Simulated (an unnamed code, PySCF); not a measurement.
Gas-phase reaction in SMILES: C[SiH2]N[SiH](C)C + N (NH3) + 3 [SiH4] (SiH4) → 3 C[SiH3] [methylsilane] + 2 N[SiH3]
Structures are relaxed separately at B3LYP-D3(BJ)/def2-TZVP in the unnamed code, one conformer each, not searched for the lowest. Frequencies are from the unnamed code or PySCF.

Property: bond separation energy (enthalpy at 298 K, with B3LYP-D3(BJ) rigid-rotor harmonic-oscillator terms), in kcal/mol. Cores are frozen in the correlated levels unless marked. No spin-orbit coupling. No relativistic terms. CBS marks a two-point X^-3 extrapolation of the correlation energy; Hartree-Fock from the larger set. [CCSD(T)-MP2]/basis is that difference in the basis named.

```
level                                                                 program  bond separation energy (kcal/mol)
-------------------------------------------------------------  --------------  ---------------------------------
PBE-D3(BJ)/def2-TZVPD                                         unnamed + dftd3                                8.4
revPBE-D4/def2-TZVPD                                          unnamed + dftd4                                  ?
r2SCAN/def2-TZVPD                                                     unnamed                                  ?
PBE0-D3(BJ)/def2-TZVP                                         unnamed + dftd3                                  ?
PBE0/def2-TZVPD                                                       unnamed                                6.0
BHLYP-D4/def2-TZVPD                                           unnamed + dftd4                                9.1
BHLYP/def2-TZVPD                                                      unnamed                                5.2
HSE06-D3(BJ)/def2-TZVPD                                       unnamed + dftd3                                8.5
wB97X-V/def2-TZVPD                                                    unnamed                                  ?
CCSD/aug-cc-pV(D+d)Z                                                  unnamed                               11.3
CCSD/cc-pV(T+d)Z                                                      unnamed                                8.3
RI-MP2/CBS(cc-pV(T+d)Z,cc-pV(Q+d)Z)+[CCSD(T)-MP2]/cc-pV(T+d)Z         unnamed                                8.5
```

Task: What belongs in the gaps?

Result: 
- revPBE-D4/def2-TZVPD, bond separation energy (kcal/mol): 9.9
- r2SCAN/def2-TZVPD, bond separation energy (kcal/mol): 7.6
- PBE0-D3(BJ)/def2-TZVP, bond separation energy (kcal/mol): 8.2
- wB97X-V/def2-TZVPD, bond separation energy (kcal/mol): 8.1
